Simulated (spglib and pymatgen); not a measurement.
# LiH$_{4}$CSNO$_{2}$ in Pnma

```cif
data_C4H16Li4N4O8S4
_chemical_formula_sum 'Li4 H16 C4 S4 N4 O8'
_space_group_name_H-M_alt 'Pnma'
_space_group_IT_number 62
_space_group_name_Hall '-P 2ac 2n'
_cell_length_a 5.88896
_cell_length_b 8.38154
_cell_length_c 9.90514
_cell_angle_alpha 90.000
_cell_angle_beta 90.000
_cell_angle_gamma 90.000
loop_
_atom_site_label
_atom_site_type_symbol
_atom_site_symmetry_multiplicity
_atom_site_Wyckoff_symbol
_atom_site_fract_x
_atom_site_fract_y
_atom_site_fract_z
_atom_site_occupancy
Li1 Li 4 c 0.11506 0.25000 0.28686 1
H1 H 8 d 0.31287 0.07145 0.09114 1
H2 H 8 d 0.15291 0.01691 0.73061 1
C1 C 4 c 0.04080 0.75000 0.03200 1
S1 S 4 c 0.18695 0.25000 0.87215 1
N1 N 4 c 0.29943 0.25000 0.45977 1
O1 O 8 d 0.34163 0.08887 0.18729 1
```

Question: Do the factor-group analysis of the Γ-point phonons.

Answer: Point group mmm, 40 atoms in the primitive cell, 120 modes. Γ = 17Ag + 13B1g + 17B2g + 13B3g + 13Au + 17B1u + 13B2u + 17B3u. Acoustic: B1u + B2u + B3u. IR active: 16B1u + 12B2u + 16B3u. Raman active: 17Ag + 13B1g + 17B2g + 13B3g. Silent: 13Au. (Labels as in phonopy's character tables, standard setting.)

Structure: Materials Project mp-1203010, relaxed with DFT. Analysis: spglib and pymatgen, 0.01 Å.
